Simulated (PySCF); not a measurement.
Gas-phase reaction: 3 C3H4 (cyclic) + CH2NH = CH3CN + 4 C2H3 (vinyl)

Method: PySCF energies plus ideal-gas RRHO corrections (1 bar). † marks an energy on the PBE0/def2-TZVP geometry and frequencies. Open shells (unrestricted): C2H3 (vinyl) (multiplicity 2); the rest are closed-shell singlets. B3LYP is the form with VWN-RPA correlation. CH2NH: computed as isolated molecules; such fragments, hydroxides, amides, oligomers or adducts are transient or little studied in the gas.

M06-2X/def2-TZVP† gives ΔH°(298 K) = 363 kJ.

Problem. What do B3LYP/def2-TZVP†, PBE/def2-TZVP†, r2SCAN/def2-TZVP† give?

Solution. B3LYP/def2-TZVP†: 267 kJ; PBE/def2-TZVP†: 339 kJ; r2SCAN/def2-TZVP†: 267 kJ. For scale, ΔH°(298 K) is 363 kJ at this level, 345 kJ at ωB97M-V/def2-TZVP†, and runs from 248 to 593 kJ over the 14 levels computed.
